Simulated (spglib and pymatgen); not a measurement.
Space group P-3m1 (No. 164); a = b = 3.969 Å, c = 5.062 Å, α = β = 90.00°, γ = 120.00°

| atom | site | symmetry | x | y | z |
|---|---|---|---|---|---|
| Si | 2d | 3m. | 0.3333 | 0.6667 | 0.1991 |
| Rh | 2d | 3m. | 0.6667 | 0.3333 | 0.3264 |
| Rh | 1a | -3m. | 0.0000 | 0.0000 | 0.0000 |

How many optical modes are there at Γ, of which symmetry, and which show in IR and Raman spectra?

Point group -3m, 5 atoms in the primitive cell, 15 modes. Γ = 2A1g + 2Eg + 3A2u + 3Eu. Acoustic: A2u + Eu. IR active: 2A2u + 2Eu. Raman active: 2A1g + 2Eg. Silent: none. (Labels as in phonopy's character tables, standard setting.)

Coordinates from mp-1207013 of the Materials Project (computed, not measured). Analysis: spglib and pymatgen, 0.01 Å.
